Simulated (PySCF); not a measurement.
Delta-SCF ions had no search for a lower state. Excitations are Tamm–Dancoff values on a coarser integration grid. The basis has no diffuse functions, so Rydberg states are missing or too high.

# C₃H₄O, SMILES `C=CC=O` (C–C–C–O torsion 180°) (charge 0, multiplicity 1)

Method: PBE-D3(BJ)/def2-TZVP // M06-2X/def2-TZVP run with PySCF.

| Item | Result |
|---|---|
| HOMO | -5.94 eV |
| dipole moment | 3.09 D |
| HOMO–LUMO gap | 3.05 eV |
| LUMO | -2.89 eV |
| S1 excitation (TDA) | 3.25 eV |
| S1 oscillator strength | 0.000 |
| brightest of the four lowest singlets (TDA) | 6.52 eV |
| T1 excitation (TDA) | 2.76 eV |
| S1–T1 gap (TDA) | 0.50 eV |
| vertical ionisation energy (Delta-SCF) | 9.78 eV |
| total energy | -191.7587 Ha |
| cost | about 80 core-seconds (a rough figure) |

```xyz
8

C     -1.1909     0.1630    -0.1834
C     -0.1066    -0.4397     0.2871
C      1.2332     0.1092     0.0036
O      2.2579    -0.3798     0.3960
H     -1.1064     1.0646    -0.7808
H     -2.1881    -0.2114     0.0047
H     -0.1470    -1.3408     0.8874
H      1.2383     1.0298    -0.6133
```
